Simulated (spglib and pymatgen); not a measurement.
```cif
data_Ge6Ir2Sr2
_chemical_formula_sum 'Sr2 Ge6 Ir2'
_space_group_name_H-M_alt 'I4mm'
_space_group_IT_number 107
_space_group_name_Hall 'I 4 -2'
_cell_length_a 4.47945
_cell_length_b 4.47945
_cell_length_c 10.10830
_cell_angle_alpha 90.000
_cell_angle_beta 90.000
_cell_angle_gamma 90.000
loop_
_atom_site_label
_atom_site_type_symbol
_atom_site_symmetry_multiplicity
_atom_site_Wyckoff_symbol
_atom_site_fract_x
_atom_site_fract_y
_atom_site_fract_z
_atom_site_occupancy
Sr1 Sr 2 a 0.00000 0.00000 0.00000 1
Ge1 Ge 4 b 0.00000 0.50000 0.25385 1
Ge2 Ge 2 a 0.00000 0.00000 0.41167 1
Ir1 Ir 2 a 0.00000 0.00000 0.64963 1
```

### Question
What layers does a cut along (100) meet, and what is the surface unit cell?

### Answer
Surface mesh 4.479 Å × 10.108 Å, angle 90.0°, area 45.28 Å². The stacking repeats (up to a lateral shift) every 2.240 Å. Layers (atoms within 0.1 Å grouped), per mesh:

```tsv
layer	height (Å)	atoms	gap to next (Å)
1	0.00	Ge3 Ir Sr	2.24
```

The structure is the DFT-relaxed one (GGA, GGA+U or r2SCAN) of Materials Project entry mp-1068235. By spglib and pymatgen, symprec 0.01 Å.
